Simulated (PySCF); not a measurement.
Gas-phase reaction: 3 WF₆ + 2 O₃ → 3 WO₂F₂ + 6 F₂

Computed with PySCF and rigid-rotor harmonic-oscillator thermochemistry at 1 bar. † marks an energy on the PBE0/def2-TZVP geometry and frequencies. All species are closed-shell singlets. W: scalar-relativistic def2 core potential, no spin-orbit coupling. WO₂F₂: computed as isolated molecules; such fragments, hydroxides, amides, oligomers or adducts are transient or little studied in the gas. Strong static correlation: O₃.

r2SCAN/def2-TZVP† gives ΔH°(298 K) = 2132 kJ.

### Question
What do PBE/def2-TZVP†, LDA/def2-TZVP†, ωB97M-V/def2-TZVP† give?

### Answer
PBE/def2-TZVP†: 2010 kJ; LDA/def2-TZVP†: 2318 kJ; ωB97M-V/def2-TZVP†: 2003 kJ. For scale, ΔH°(298 K) is 2132 kJ at this level, 2003 kJ at ωB97M-V/def2-TZVP†, and runs from 1901 to 3456 kJ over the 17 levels computed.
